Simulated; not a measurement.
## 1T-TiSTe monolayer in a perpendicular field

Aim: how the 1T-TiSTe monolayer screens a field along its normal, and what the field does to its bands. A positive field points along +c.

Method: plane-wave DFT, PBE-D3(BJ), built-in PAW (set soft_1); PAW set soft_1.

### 1. The starting structure

The cell holds 3 atoms: 1 Te, 1 Ti and 1 S. Its edges and angles: a = 3.580 Å, b = 3.580 Å, c = 37.772 Å, α = 90.0°, β = 90.0°, γ = 120.0°. Vacuum lies along c.

### 2. Relaxing the slab

The starting cell is a guess, so the in-plane lattice and the atoms are relaxed first, with the slab cut off from its images along the normal.

Contents of input.yaml:

```yaml
crystal:
  lattice:
    - [3.58, 0.0, 0.0]
    - [-1.79, 3.1003709455, 0.0]
    - [0.0, 0.0, 37.7717493305]
  atoms:
    - { symbol: Te, position: [0.6666666667, 0.3333333333, 0.4553667835] }
    - { symbol: Ti, position: [0.0, 0.0, 0.5069313104] }
    - { symbol: S, position: [0.3333333333, 0.6666666667, 0.5446332165] }
  periodic: [true, true, false]
kpoints:
  mp_grid: { grid: [12, 12, 1] }
hamiltonian:
  xc: pbe
  dispersion: d3bj
  pseudopotentials: { kind: paw, paw: { folder: soft_1 } }
scf:
  occupations: { method: fermi_dirac, width: 0.05 }
  convergence: { dr2_threshold: 1.0e-09 }
relax:
  f_tol: 0.004
  max_steps: 90
  cell: {}
output:
  write_potential: true
  write_density: true
  volumetric_format: npy
```

Run with:

```sh
> dft run input.yaml --threads 2 --pin off --max-ram 3072MiB --backend cpu --events-out ev --progress --plain --runs-dir out
```

Numbers of over 12 decimals in the logs are rounded to 6 here.

The log of the run:

```text
Warning: relax.cell: scf.convergence.dr2_threshold = 1e-9 eV is looser than the 1.67781781514e-10 eV advised for a relaxation that steers and ends on the stress (1e-10 eV for each atom of the cell: 3, times the square of relax.cell.stress_2d_tol = 0.05 N/m over 13.4 Å (the atoms' height at the walk's start and 5 Å past either face), 3.739e-2 GPa, over a crystal's default 0.05). What an SCF threshold leaves in a stress goes as its square root, and in the free energy as the threshold itself, and one threshold admits the most on a small cell: [figures from the program's tests cut] Set scf.convergence.dr2_threshold to 1.67781781514e-10 eV or tighter. [rest of the remark cut]
Engine: dft, aarch64-unknown-linux-gnu
Pseudopotentials: kind: paw
Pseudopotential: Te, paw, valence charge 16, recommended cutoff 420 eV (normal), soft_1/Te.paw
Pseudopotential: Ti, paw, valence charge 12, recommended cutoff 420 eV (normal), soft_1/Ti.paw
Pseudopotential: S, paw, valence charge 6, recommended cutoff 420 eV (normal), soft_1/S.paw
Functional definition: PBE
  parameter kappa = 0.804
  parameter beta = 0.066725
  exchange = pbe_x(kappa = kappa, mu = beta*pi^2/3)
  correlation = pbe_c(beta = beta)
Crystal: 3 atoms, lattice volume = 419.241 Å³
Basis set: ecut = 420 eV, 8077 PW (Γ), exchange–correlation on 48×48×512 points (8 copies of the dense FFT grid, shifted against one another)
Bands: 21, of which v1, the nominal top of the filled ones, is band 17 counted from 1 (16 counted from 0)
Symmetry: 6 space group operations
Space group: P3m1 (ITA 156), of the structure as read, at distance tolerance 7.5e-5 Å
k-points: 19 of 144 (time reversal used)
Non-local potential: Te, projectors of the file, l = 0: 2, l = 1: 2, l = 2: 2, l = 3: 1
Non-local potential: Ti, projectors of the file, l = 0: 3, l = 1: 2, l = 2: 3, l = 3: 1
Non-local potential: S, projectors of the file, l = 0: 2, l = 1: 2, l = 2: 1
PAW form: soft (Blöchl's): semilocal exchange-correlation on the pseudo side does not see the compensation charge
PAW one-centre angular grid: Te, 590 points (default); XC on 64 Gauss nodes
PAW one-centre angular grid: Ti, 590 points (default); XC on 64 Gauss nodes
PAW one-centre angular grid: S, 110 points (default); XC on 64 Gauss nodes
Initial density: superposition of atomic densities (neutral atoms: chi_scale 0, normalization atom)
Initial wavefunctions: pseudopotential atomic-orbital guess
Functional: x = pbe(κ = 0.804, μ = 0.219515), c = pbe(β = 0.066725)
SCF iter   1: F=—  HF=-10386.219418 eV  |F-HF|=—  |Δ(HF+E_count)|=         —  Δρ=1.84e-2  dr2=3.47e0  ethr=3.10e-3  ⟨swp⟩=16.3  Hψ=3403  notcnv=0
preconditioner: auto → LDOS  [metal: Δε(μ)=0.050 eV  Ē_g=6.711 eV  σ=0.050 eV  W_gap=0.24  n_scr=20 (ndim 8)  ℏωp=7.3 eV  f_vac=0.794  D(μ)=1.38/eV (n_scr^D=8)  β→1.0]
SCF iter   2: F=—  HF=-10386.488596 eV  |F-HF|=—  |Δ(HF+E_count)|=   2.69e-1  Δρ=1.59e-2  dr2=6.94e0  ethr=3.10e-3  ⟨swp⟩=4.8  Hψ=1220  notcnv=0
SCF iter   3: F=—  HF=-10385.622264 eV  |F-HF|=—  |Δ(HF+E_count)|=   8.66e-1  Δρ=4.42e-3  dr2=3.71e-1  ethr=3.10e-3  ⟨swp⟩=4.2  Hψ=1118  notcnv=0
SCF iter   4: F=—  HF=-10385.611048 eV  |F-HF|=—  |Δ(HF+E_count)|=   1.12e-2  Δρ=2.46e-3  dr2=3.56e-2  ethr=1.09e-3  ⟨swp⟩=2.6  Hψ=684  notcnv=0
SCF iter   5: F=—  HF=-10385.608889 eV  |F-HF|=—  |Δ(HF+E_count)|=   2.16e-3  Δρ=4.97e-4  dr2=1.27e-3  ethr=1.05e-4  ⟨swp⟩=3.2  Hψ=799  notcnv=0
SCF iter   6: F=—  HF=-10385.609017 eV  |F-HF|=—  |Δ(HF+E_count)|=   1.28e-4  Δρ=1.96e-4  dr2=1.43e-4  ethr=3.74e-6  ⟨swp⟩=3.8  Hψ=848  notcnv=0
SCF iter   7: F=—  HF=-10385.609151 eV  |F-HF|=—  |Δ(HF+E_count)|=   1.35e-4  Δρ=4.25e-5  dr2=4.28e-6  ethr=4.22e-7  ⟨swp⟩=2.9  Hψ=665  notcnv=0
SCF iter   8: F=—  HF=-10385.609147 eV  |F-HF|=—  |Δ(HF+E_count)|=   4.51e-6  Δρ=8.72e-6  dr2=5.36e-7  ethr=1.26e-8  ⟨swp⟩=3.3  Hψ=854  notcnv=0
SCF iter   9: F=—  HF=-10385.609213 eV  |F-HF|=—  |Δ(HF+E_count)|=   6.64e-5  Δρ=2.31e-6  dr2=3.57e-8  ethr=1.58e-9  ⟨swp⟩=3.2  Hψ=738  notcnv=0
SCF iter  10: F=—  HF=-10385.609213 eV  |F-HF|=—  |Δ(HF+E_count)|=   9.46e-8  Δρ=5.58e-7  dr2=3.31e-9  ethr=1.05e-10  ⟨swp⟩=3.3  Hψ=788  notcnv=0
SCF iter  11: F=-10385.609213 eV  HF=-10385.609213 eV  |F-HF|=3.03e-9  |Δ(HF+E_count)|=   1.08e-8  Δρ=1.84e-7  dr2=2.36e-10  ethr=2.94e-12  ⟨swp⟩=13.0  Hψ=3250  notcnv=0
SCF 1 converged in 11 iterations: F = -10385.609213 eV  dr2 = 2.36e-10
  greatest PAW one-centre occupation: 0.999 electrons in one spin orbital (limit 2), on the Ti atom at site 1 (counted from 0), in its partial waves of l = 0
relax step   1: F+E_penalty+E_count = -10385.60921345 eV  Δ(F+E_penalty+E_count) = +0.000e0 eV  max|allowed force component| = 1.633e0 eV/Å  Δτ_max = 0.0000 Å  P = -3.608 N/m  Ω = 419.241 Å³  fix = [c, alpha, beta]  reactions: c -0.000 N/m  (11 SCF iters, accepted)
Crystal: 3 atoms, lattice volume = 416.484 Å³
Basis set: ecut = 420 eV, 8029 PW (Γ), exchange–correlation on 48×48×512 points (8 copies of the dense FFT grid, shifted against one another)
Initial density: handed on by an earlier stage of this run
Initial wavefunctions: those handed on with the density
iter 1 solved again at ethr=1.57e-3 eV; its pass at ethr=3.10e-3 eV (dr2=5.33e-1 eV) is discarded
SCF iter   1: F=—  HF=-10385.825162 eV  |F-HF|=—  |Δ(HF+E_count)|=         —  Δρ=7.02e-3  dr2=5.41e-1  ethr=1.57e-3  ⟨swp⟩=1.8  Hψ=3861  notcnv=0
preconditioner: auto → LDOS  [insulator: Δε(μ)=0.199 eV  Ē_g=6.517 eV  σ=0.050 eV  W_gap=0.74  n_scr=20 (ndim 8)  ℏωp=7.3 eV  f_vac=0.811  D(μ)=0.73/eV (n_scr^D=6)  ε∞_Penn≈2.2  β→1.0]
SCF iter   2: F=—  HF=-10385.937814 eV  |F-HF|=—  |Δ(HF+E_count)|=   1.13e-1  Δρ=1.11e-2  dr2=1.69e0  ethr=1.57e-3  ⟨swp⟩=5.4  Hψ=842  notcnv=0  defer=4  recentre
SCF iter   3: F=—  HF=-10385.770103 eV  |F-HF|=—  |Δ(HF+E_count)|=   1.68e-1  Δρ=3.02e-3  dr2=1.58e-1  ethr=1.57e-3  ⟨swp⟩=4.3  Hψ=865  notcnv=0  defer=1
SCF iter   4: F=—  HF=-10385.755771 eV  |F-HF|=—  |Δ(HF+E_count)|=   1.43e-2  Δρ=5.56e-4  dr2=1.24e-3  ethr=4.64e-4  ⟨swp⟩=3.0  Hψ=730  notcnv=0
SCF iter   5: F=—  HF=-10385.755735 eV  |F-HF|=—  |Δ(HF+E_count)|=   3.52e-5  Δρ=2.56e-4  dr2=5.81e-4  ethr=3.66e-6  ⟨swp⟩=3.9  Hψ=943  notcnv=0
SCF iter   6: F=—  HF=-10385.755706 eV  |F-HF|=—  |Δ(HF+E_count)|=   2.98e-5  Δρ=7.09e-5  dr2=5.62e-5  ethr=1.71e-6  ⟨swp⟩=2.2  Hψ=493  notcnv=0
SCF iter   7: F=—  HF=-10385.755775 eV  |F-HF|=—  |Δ(HF+E_count)|=   6.93e-5  Δρ=2.01e-5  dr2=2.19e-6  ethr=1.65e-7  ⟨swp⟩=2.9  Hψ=654  notcnv=0
SCF iter   8: F=—  HF=-10385.755840 eV  |F-HF|=—  |Δ(HF+E_count)|=   6.56e-5  Δρ=8.03e-6  dr2=2.94e-7  ethr=6.44e-9  ⟨swp⟩=3.2  Hψ=831  notcnv=0
[...]
Basis set: ecut = 420 eV, 7969 PW (Γ), exchange–correlation on 48×48×512 points (8 copies of the dense FFT grid, shifted against one another)
iter 1 solved again at ethr=1.36e-4 eV; its pass at ethr=3.10e-3 eV (dr2=4.62e-2 eV) is discarded
SCF iter   1: F=—  HF=-10385.813762 eV  |F-HF|=—  |Δ(HF+E_count)|=         —  Δρ=2.23e-3  dr2=4.37e-2  ethr=1.36e-4  ⟨swp⟩=2.1  Hψ=3557  notcnv=0
preconditioner: auto → LDOS  [metal: Δε(μ)=0.073 eV  Ē_g=6.661 eV  σ=0.050 eV  W_gap=0.33  n_scr=20 (ndim 8)  ℏωp=7.3 eV  f_vac=0.805  D(μ)=1.36/eV (n_scr^D=8)  β→1.0]
SCF iter   2: F=—  HF=-10385.809552 eV  |F-HF|=—  |Δ(HF+E_count)|=   4.21e-3  Δρ=1.11e-3  dr2=9.88e-3  ethr=1.29e-4  ⟨swp⟩=3.1  Hψ=676  notcnv=0
SCF iter   3: F=—  HF=-10385.808818 eV  |F-HF|=—  |Δ(HF+E_count)|=   7.34e-4  Δρ=3.87e-4  dr2=1.37e-3  ethr=2.91e-5  ⟨swp⟩=2.9  Hψ=733  notcnv=0
SCF iter   4: F=—  HF=-10385.808740 eV  |F-HF|=—  |Δ(HF+E_count)|=   7.72e-5  Δρ=1.25e-4  dr2=7.35e-4  ethr=4.02e-6  ⟨swp⟩=3.2  Hψ=701  notcnv=0
SCF iter   5: F=—  HF=-10385.808695 eV  |F-HF|=—  |Δ(HF+E_count)|=   4.54e-5  Δρ=3.32e-5  dr2=6.26e-6  ethr=2.16e-6  ⟨swp⟩=2.6  Hψ=541  notcnv=0
SCF iter   6: F=—  HF=-10385.808691 eV  |F-HF|=—  |Δ(HF+E_count)|=   3.53e-6  Δρ=1.36e-5  dr2=2.37e-6  ethr=1.84e-8  ⟨swp⟩=4.1  Hψ=933  notcnv=0
SCF iter   7: F=—  HF=-10385.808763 eV  |F-HF|=—  |Δ(HF+E_count)|=   7.10e-5  Δρ=3.62e-6  dr2=1.07e-7  ethr=6.96e-9  ⟨swp⟩=2.3  Hψ=523  notcnv=0
SCF iter   8: F=—  HF=-10385.808763 eV  |F-HF|=—  |Δ(HF+E_count)|=   1.62e-7  Δρ=8.67e-7  dr2=4.22e-9  ethr=3.15e-10  ⟨swp⟩=3.6  Hψ=880  notcnv=0
SCF iter   9: F=-10385.808763 eV  HF=-10385.808763 eV  |F-HF|=3.59e-9  |Δ(HF+E_count)|=   9.13e-9  Δρ=2.80e-7  dr2=9.09e-10  ethr=2.94e-12  ⟨swp⟩=13.7  Hψ=3559  notcnv=0
SCF 3 converged in 9 iterations: F = -10385.808763 eV  dr2 = 9.09e-10
relax step   3: F+E_penalty+E_count = -10385.80876269 eV  Δ(F+E_penalty+E_count) = -5.292e-2 eV  max|allowed force component| = 3.467e-2 eV/Å  Δτ_max = 0.0853 Å  P = -0.305 N/m  Ω = 411.565 Å³  energy of the carried Pulay correction = +2.027e-4 eV  fix = [c, alpha, beta]  reactions: c -0.000 N/m  (9 SCF iters, accepted)
[...]
relax step   4: F+E_penalty+E_count = -10385.80934941 eV  Δ(F+E_penalty+E_count) = -5.867e-4 eV  max|allowed force component| = 2.356e-2 eV/Å  Δτ_max = 0.0023 Å  P = -0.077 N/m  Ω = 409.779 Å³  energy of the carried Pulay correction = +2.504e-4 eV  fix = [c, alpha, beta]  reactions: c -0.000 N/m  (7 SCF iters, accepted)
[...]
relax step   5: F+E_penalty+E_count = -10385.80946923 eV  Δ(F+E_penalty+E_count) = -1.198e-4 eV  max|allowed force component| = 3.800e-3 eV/Å  Δτ_max = 0.0031 Å  P = +0.025 N/m  Ω = 408.570 Å³  energy of the carried Pulay correction = +2.828e-4 eV  fix = [c, alpha, beta]  reactions: c +0.000 N/m  (7 SCF iters, accepted)
Initial wavefunctions: pseudopotential atomic-orbital guess (no wavefunctions were taken with the density)
iter 1 solved again at ethr=2.27e-7 eV; its pass at ethr=3.10e-3 eV (dr2=7.72e-5 eV) is discarded
SCF iter   1: F=—  HF=-10385.809076 eV  |F-HF|=—  |Δ(HF+E_count)|=         —  Δρ=1.14e-5  dr2=1.22e-7  ethr=2.27e-7  ⟨swp⟩=6.7  Hψ=5187  notcnv=0
preconditioner: auto → LDOS  [metal: Δε(μ)=0.070 eV  Ē_g=6.642 eV  σ=0.050 eV  W_gap=0.32  n_scr=20 (ndim 8)  ℏωp=7.3 eV  f_vac=0.806  D(μ)=1.38/eV (n_scr^D=8)  β→1.0]
SCF iter   2: F=—  HF=-10385.809136 eV  |F-HF|=—  |Δ(HF+E_count)|=   6.06e-5  Δρ=5.55e-6  dr2=1.62e-7  ethr=3.60e-10  ⟨swp⟩=4.3  Hψ=1152  notcnv=0
SCF iter   3: F=—  HF=-10385.809136 eV  |F-HF|=—  |Δ(HF+E_count)|=   6.06e-8  Δρ=1.97e-6  dr2=1.05e-7  ethr=3.60e-10  ⟨swp⟩=2.8  Hψ=830  notcnv=0
SCF iter   4: F=—  HF=-10385.809136 eV  |F-HF|=—  |Δ(HF+E_count)|=  4.42e-10  Δρ=1.47e-6  dr2=2.27e-8  ethr=3.09e-10  ⟨swp⟩=2.7  Hψ=542  notcnv=0
SCF iter   5: F=—  HF=-10385.809136 eV  |F-HF|=—  |Δ(HF+E_count)|=   2.05e-8  Δρ=4.54e-7  dr2=1.91e-9  ethr=6.67e-11  ⟨swp⟩=2.3  Hψ=610  notcnv=0
SCF iter   6: F=-10385.809136 eV  HF=-10385.809136 eV  |F-HF|=3.49e-9  |Δ(HF+E_count)|=   8.40e-9  Δρ=1.53e-7  dr2=3.73e-10  ethr=2.94e-12  ⟨swp⟩=16.5  Hψ=3620  notcnv=0
SCF 6 converged in 6 iterations: F = -10385.809136 eV  dr2 = 3.73e-10
relax step   6: F+E_penalty+E_count = -10385.80913612 eV  Δ(F+E_penalty+E_count) = +3.331e-4 eV  max|allowed force component| = 3.934e-3 eV/Å  Δτ_max = 0.0000 Å  P = +0.028 N/m  Ω = 408.570 Å³  fix = [c, alpha, beta]  reactions: c +0.000 N/m  stress off target by 2.84e-2 N/m on what of the cell is left free  SCF on the basis re-selected at this cell (its energy is not comparable with the rows above)  (6 SCF iters)
basis re-selected at this cell: Δ(F+E_penalty+E_count) = +3.331e-4 eV, ΔP = +0.003 N/m vs the last step (what re-selecting the basis moved, of the pressure what is left beyond the Pulay correction that the steps carried, after the strain that the cell walked since its last selection, with what the two solves' SCF thresholds leave and, on support functions, any second-order correction that the steps lacked; it is no m [...]
WARN: The output density's exchange-correlation potential varies sharply where the density is thin. Do not read a vacuum level from v_tot or v_xc, or from such a field of the output density. On a cell that repeats whose density bears no net charge and no dipole along the vacuum's axis use v_es (v_loc + v_h of the components); under efield.dipole_correction with no amplitude use v_es + v_field, which holds any externa [...]
SCF converged after 6 iterations
Free energy (F): -10385.809136 eV
Harris-Foulkes:  -10385.809136 eV  (|F-HF|=3.49e-9)
Internal energy: -10385.798012 eV  (E = F + TS)
E sigma→0 (E₀):  -10385.803574 eV
Entropy (-TS):   -0.011124 eV (-3.708 meV/atom)
Fermi energy:    -4.853150 eV
--- Per-component energies (eV) ---
  E_band       = -934.582484
  E_kinetic    = 558.325973
  E_local      = -79085.762942  (includes V_loc(G=0)·N_el)
  E_nonlocal   = 160.736639
  E_hartree    = 39170.694318
  E_xc         = -327.902497
  E_vxc        = -330.550581  (∫ρ·V_xc dr)
  E_paw        = -6321.594277  (= ΣΔE_a)
  E_vpaw       = -578.719798  (= ΣTr[D̂ρ^β])
  E_aug_tail   = 0.000014  (compensation charges beyond the density's cutoff)
  E_ewald      = 35460.659612
  E_disp       = -0.954852  (pairwise vdW)
  E_smearing   = -0.011124  (= −TS)
  E_closure    = 0.000000  (closes the sum)
  Σ components = -10385.809136   (vs F -10385.809136, Δ=0.00e0)
--- Forces (eV/Å), atoms counted from 1 ---
  atom   1  Te     0.00000000     0.00000000    -0.00067094
  atom   2  Ti     0.00000000    -0.00000000    -0.00326071
  atom   3  S      0.00000000    -0.00000000     0.00393496
  max |Σ_I F_I| component: 3.31e-6 eV/Å
--- 2D stress c σ (N/m, compression-positive) ---
        0.028420      -0.000000       0.000000
        0.000000       0.028420      -0.000000
        0.000000      -0.000000       0.000000
  P = ½ c Tr σ = 0.0284 N/m
--- Band table (eV; the first three rows and the last of 19) ---
  k-point 0: bands = [... 13 lower, -7.8771, -7.0803, -4.5905, -4.5905, -3.8367, -3.7937, -3.7937, -1.3341]
  k-point 1: bands = [... 13 lower, -7.8650, -6.8870, -4.9955, -4.7944, -4.2267, -3.6340, -3.4753, -1.7846]
  k-point 2: bands = [... 13 lower, -7.8411, -6.6838, -6.0679, -5.1299, -4.4110, -3.4693, -3.4528, -2.2878]
  k-point 18: bands = [... 13 lower, -9.1170, -8.0937, -7.5021, -7.1922, -3.9294, -3.8519, -3.7893, -2.4947]
  the weakly bound empty levels are not read free of the cell's end (no_gap_told)
--- Relaxed structure (5 steps of the walk, 5 accepted, 1 SCFs on fresh bases) ---
  F+E_penalty+E_count = -10385.80913612 eV   max|allowed force component| = 3.934e-3 eV/Å   (the final SCF, on the basis selected at the relaxed cell)
  cell:  # Å, volume = 408.5700 Å³
    - [3.534145, -3.3939364761829296e-18, 0]
    - [-1.767073, 3.060660, 0]
    - [0, 0, 37.7717493305]
  atoms:
    - { symbol: Te, position: [0.666667, 0.333333, 0.457656] }
    - { symbol: Ti, position: [9.759833414247655e-19, 0, 0.508181] }
    - { symbol: S, position: [0.333333, 0.666667, 0.541094] }
```

The job ended after 48 s (2 threads of Arm Neoverse V2, shared host; peak memory 0.62 GiB).

The steps of the relaxation:

```
step  energy less that of the first step (eV)  largest force component (eV/Å)  volume (Å³)
   1                                   0.0000                          1.6332       419.24
   2                                  -0.1466                          0.9515       416.48
   3                                  -0.1996                          0.0347       411.57
   4                                  -0.2001                          0.0236       409.78
   5                                  -0.2003                          0.0038       408.57
  6*                                  -0.1999                          0.0039       408.57
```

Relaxation steps marked * repeat the geometry before them on a plane-wave basis chosen anew for their cell, so energy and pressure can jump there.

Forces are held to the 6 operations that the run works with; a distortion that breaks them can't arise in this run.

```
cell as run  before  after  change
      a (Å)   3.580  3.534  -1.3 %
      b (Å)   3.580  3.534  -1.3 %
```

The atoms that moved most (Å, along periodic axes as changes of fractional coordinates times the final cell, across vacuum about the mean position):

```
atom     dx     dy      dz  length
  S3  0.000  0.000  -0.134   0.134
 Te1  0.000  0.000   0.086   0.086
 Ti2  0.000  0.000   0.047   0.047
```

The relaxed structure:

```xyz
3
Lattice="3.5341 0.0000 0.0000 -1.7671 3.0607 0.0000 0.0000 0.0000 37.7717" Properties=species:S:1:pos:R:3
Te    1.7671    1.0202   17.2865
Ti    0.0000    0.0000   19.1949
S     0.0000    2.0404   20.4381
```

This step gave:

| Property | Result |
| --- | --- |
| energy at zero smearing | -10385.8036 eV |

The lattice constant a goes from 3.580 to 3.534 Å.

(Continued in part 2 of 2.)

[Logs are printed without paths, hosts, clocks, repeated set-up lines and the standing remarks that a program may print on its own settings, such as how far it seeks lower states.]

[Hosts, paths, dates, database ids (printed as entryN), source tags and the programs' standing remarks are cut or masked in the printed files.]

[Maps of the electrostatic potential energy from the program leave out the sawtooth potential of an applied field or a dipole correction, so their vacuum need not be flat; planar profiles and work functions include it.]
